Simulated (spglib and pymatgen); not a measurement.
This cell was written in a non-standard basis with a shifted origin.

```
Cs(NbS2)2
1.0
    5.83856    17.47542     0.00000
    0.00000   -17.47542     0.00000
    5.83856    17.47542    -3.46923
Cs Nb S
2 4 8
Direct
  0.50015   0.68502   0.80405
  0.50015   0.68502   0.30405
  0.49992   0.93469   0.30405
  0.50038   0.43535   0.30405
  0.49992   0.43489   0.80405
  0.50038   0.93515   0.80405
  0.16330   0.18624   0.80405
  0.16580   0.01267   0.80405
  0.16330   0.51010   0.30405
  0.83700   0.18380   0.80405
  0.83700   0.85994   0.30405
  0.16580   0.68867   0.30405
  0.83450   0.35737   0.80405
  0.83450   0.68137   0.30405
```

Question: Reduce this cell to its standard setting and name the space group.

Answer: Orthorhombic, point group mmm, Pearson symbol oP14; the primitive cell holds 14 atoms. Sites, in one of the equivalent choices of origin:

Space group Pnnm (No. 58); a = 5.8386 Å, b = 17.4754 Å, c = 3.4692 Å, α = β = γ = 90.00°

| atom | site | symmetry | x | y | z |
|---|---|---|---|---|---|
| Cs | 2c | ..2/m | 0.0000 | 0.5000 | 0.0000 |
| Nb | 4g | ..m | 0.0002 | 0.2501 | 0.0000 |
| S | 4g | ..m | 0.3343 | 0.1620 | 0.0000 |
| S | 4g | ..m | 0.3368 | 0.3381 | 0.0000 |

The structure is the DFT-relaxed one (GGA, GGA+U or r2SCAN) of Materials Project entry mp-1229211. By spglib and pymatgen, symprec 0.01 Å.
